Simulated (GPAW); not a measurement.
A computed optical spectrum

Method: GPAW, revPBE, RPA, without spin-orbit coupling, line width 0.1 eV (Lorentzian); metals get a typed carrier damping. The response is along the first axis of the cell.

```
E (eV)  Im ε
  0.00  0.00
  0.25  0.01
  0.50  0.01
  0.75  0.02
  1.00  0.03
  1.25  0.03
  1.50  0.04
  1.75  0.05
  2.00  0.07
  2.25  0.09
  2.50  0.13
  2.75  0.19
  3.00  0.35
  3.25  1.30
  3.50  1.91
  3.75  3.67
  4.00  2.30
  4.25  5.38
  4.50  4.55
  4.75  7.05
  5.00  6.69
  5.25  6.30
  5.50  4.44
  5.75  3.71
  6.00  3.47
  6.25  4.21
  6.50  3.79
  6.75  3.27
  7.00  2.73
  7.25  3.05
  7.50  2.93
  7.75  2.39
  8.00  3.83
  8.25  4.07
  8.50  4.27
  8.75  4.14
  9.00  3.94
  9.25  3.68
  9.50  3.12
  9.75  2.84
 10.00  2.71
```

**Question.** All candidates were run at this level. Which one is shown?
A. KMgF3 (Pm-3m)
B. AgCl (Fm-3m)
C. BaS (Fm-3m)

**Answer.** B. AgCl (Fm-3m): ε∞ = 4.75 along the first axis, strongest peak along the first axis at 4.89 eV. The others: BaS (Fm-3m), ε∞ = 4.32 along the first axis, strongest peak along the first axis at 6.86 eV; KMgF3 (Pm-3m), ε∞ = 1.92 along the first axis, strongest peak along the first axis at 11.59 eV.

Measured cost of this study's runs, whether or not they are used above (GPAW, revPBE), on shared hosts:

| run | formula | atoms | k-mesh | cutoff | local-field cutoff | hardware | wall time |
| --- | --- | --- | --- | --- | --- | --- | --- |
| SCF | AgCl | 2 | 7×7×7 | 500 eV | – | 1 thread of Arm Neoverse V2 | 4.7 s |
| states at fixed density | AgCl | 2 | 10×10×10 | 500 eV | – | 1 thread of Arm Neoverse V2 | 29 s |
| dielectric function | AgCl | 2 | 10×10×10 | 500 eV | 50 eV | 1 thread of Arm Neoverse V2 | 5.2 s |
| SCF | BaS | 2 | 6×6×6 | 400 eV | – | 1 thread of Arm Neoverse V2 | 4.4 s |
| states at fixed density | BaS | 2 | 16×16×16 | 400 eV | – | 1 thread of Arm Neoverse V2 | 60 s |
| dielectric function | BaS | 2 | 16×16×16 | 400 eV | 50 eV | 1 thread of Arm Neoverse V2 | 10 s |
| states at fixed density | BaS | 2 | 8×8×8 | 400 eV | – | 1 thread of Arm Neoverse V2 | 13 s |
| SCF | KMgF3 | 5 | 6×6×6 | 500 eV | – | 1 thread of Arm Neoverse V1 | 17 s |
| states at fixed density | KMgF3 | 5 | 8×8×8 | 500 eV | – | 1 thread of Arm Neoverse V1 | 67 s |
| dielectric function | KMgF3 | 5 | 8×8×8 | 500 eV | 50 eV | 1 thread of Arm Neoverse V1 | 13 s |

Each time is that of one step. Some steps read the files of earlier runs, which need not all be listed here.

[Logs are printed without paths, hosts, clocks, repeated set-up lines and the standing remarks that a program may print on its own settings, such as how far it seeks lower states.]
